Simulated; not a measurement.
# Convergence study of the k-point mesh for SrCuSeF (P4mm, 8 atoms in the cell)

```yaml
crystal:
  lattice:
    - [4.11428, 0.00000, 0.00000]
    - [0.00000, 4.11428, 0.00000]
    - [0.00000, 0.00000, 8.94572]
  atoms:
    - { symbol: Sr, position: [0.00000, 0.50000, 0.66744] }
    - { symbol: Sr, position: [0.50000, 0.00000, 0.33815] }
    - { symbol: Cu, position: [0.50000, 0.50000, 0.00000] }
    - { symbol: Cu, position: [0.00000, 0.00000, 0.00000] }
    - { symbol: Se, position: [0.50000, 0.00000, 0.83117] }
    - { symbol: Se, position: [0.00000, 0.50000, 0.16883] }
    - { symbol: F, position: [0.00000, 0.00000, 0.50000] }
    - { symbol: F, position: [0.50000, 0.50000, 0.50000] }
```

Method: PBEsol, default PAW files made with PBE (plane waves).

Base settings: basis.ecutwfc = 420 eV; kpoints.mp_grid.grid = 6 6 3; hamiltonian.xc = pbesol; hamiltonian.pseudopotentials = {kind: paw} (the program's default PAW files); scf.occupations.method = fixed.

The second cell is the first with its lattice scaled by 0.98.

Only quantities that move along the ladder and can be compared are tabulated.

The count of work is k-points × plane waves × bands × iterations; it is no time. Core times come from one kind of shared machine, to one figure; runs under 30 s give none.

The starting cell comes from a database of computed structures (which also holds hypothetical and non-ambient phases and stackings), without a prior relaxation at this level. Its lattice was rescaled by up to half a per cent. One atom was moved a little off its site on purpose. In the base run, with a pressure of about -5 GPa the cell is away from its equilibrium volume at this level. The program's pressure includes its estimate of the finite-basis (Pulay) stress.

```tsv
kpoints.mp_grid.grid	free energy less the last step's (meV/atom)	energy of the compressed cell less the first (meV/atom)	pressure (GPa)	largest difference of a force vector from the last step's (eV/Å)	gap on the mesh (eV)	count of work / last	core time / last (rough)
2 2 1	87.49	-19.42	-4.60	0.494	1.053	0.013	–
3 3 1	18.31	-22.43	-5.01	0.135	1.039	0.013	–
3 3 2	21.05	-21.79	-4.92	0.130	1.034	0.027	–
4 4 2	5.13	-22.45	-5.02	0.048	1.038	0.053	–
5 5 2	1.53	-22.68	-5.04	0.017	1.040	0.053	–
5 5 3	1.50	-22.68	-5.04	0.017	1.040	0.053	–
6 6 3	0.50	-22.70	-5.04	0.006	1.041	0.089	–
7 7 4	0.17	-22.69	-5.05	0.003	1.042	0.13	–
8 8 4	0.07	-22.70	-5.05	0.001	1.042	0.20	0.2
9 9 4	0.03	-22.72	-5.05	0.000	1.042	0.20	0.2
9 9 5	0.02	-22.70	-5.05	0.000	1.042	0.20	0.2
10 10 5	0.01	-22.71	-5.05	0.000	1.043	0.28	0.3
12 12 6	0.00	-22.71	-5.05	0.000	1.043	0.50	0.5
13 13 6	0.00	-22.71	-5.05	0.000	1.043	0.50	0.5
14 14 7	0.00	-22.71	-5.05	0.000	1.043	0.64	0.7
16 16 7	0.00	-22.71	-5.05	0.000	1.043	0.80	0.9
17 17 8	0.00	-22.71	-5.05	0.000	1.043	1.0	1
```

Coarsest kpoints.mp_grid.grid that holds the pressure within 0.2 GPa of the last step, with all finer ones: 3 3 1, at 0.013 of the last step's count of work; the step before is off by 0.44 GPa.

Coarsest kpoints.mp_grid.grid that holds the free energy within 1 meV/atom of the last step, with all finer ones: 6 6 3, at 0.089 of the last step's count of work; the step before is off by 1.5 meV/atom.

The energy difference between the two cells stays within 1 meV/atom of the last step's from 3 3 1 on, the total only from 6 6 3 on: much of the error is common to both cells and cancels.

Keys are those of the program.
